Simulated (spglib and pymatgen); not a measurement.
Tl₂Sn₂S₃: a form to analyse

```
Tl2Sn2S3
1.0
    7.20784    -4.06114     0.00000
    7.20784     4.06114     0.00000
   -1.98614     0.00000     6.82918
Tl Sn S
4 4 6
Direct
  0.98734   0.76960   0.48335
  0.01266   0.23040   0.51665
  0.23040   0.01266   0.01665
  0.76960   0.98734   0.98335
  0.50668   0.25502   0.54591
  0.49332   0.74498   0.45409
  0.74498   0.49332   0.95409
  0.25502   0.50668   0.04591
  0.19530   0.35570   0.31423
  0.80470   0.64430   0.68577
  0.64430   0.80470   0.18577
  0.35570   0.19530   0.81423
  0.58854   0.41146   0.25000
  0.41146   0.58854   0.75000
```

Q: Give the reciprocal lattice vectors (with 2π) and the volume of the Brillouin zone.

A: rows in 1/Å:
```
 0.4359  -0.7736   0.1268
 0.4359   0.7736   0.1268
 0.0000   0.0000   0.9201
```

Zone volume 0.6204 Å⁻³.

Q: Reduce the Γ-centred 3×3×4 Monkhorst–Pack mesh by symmetry and time reversal: how many points are left?

A: 14 of 36.

Coordinates from mp-28011 of the Materials Project (computed, not measured). Analysis: spglib and pymatgen, 0.01 Å.
